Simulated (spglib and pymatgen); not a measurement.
```
TbBr3
1.0
    9.98232     0.00000     0.00000
   -4.99116     8.64494     0.00000
    0.00000     0.00000     3.75947
Tb Br
2 6
Direct
  0.33333   0.66667   0.75000
  0.66667   0.33333   0.25000
  0.21123   0.42246   0.25000
  0.78877   0.57754   0.75000
  0.78877   0.21123   0.75000
  0.21123   0.78877   0.25000
  0.57754   0.78877   0.25000
  0.42246   0.21123   0.75000
```

Q: Compute the reciprocal basis b1, b2, b3 (a_i·b_j = 2π δ_ij).

A: rows in 1/Å:
```
0.6294  0.3634  0.0000
0.0000  0.7268  0.0000
0.0000  0.0000  1.6713
```

Zone volume 0.7646 Å⁻³.

Q: How many irreducible k-points remain of a Γ-centred 4×4×10 mesh, with time reversal?

A: 24 of 160.

Coordinates from mp-863746 of the Materials Project (computed, not measured). (spglib and pymatgen; tolerance 0.01 Å.)
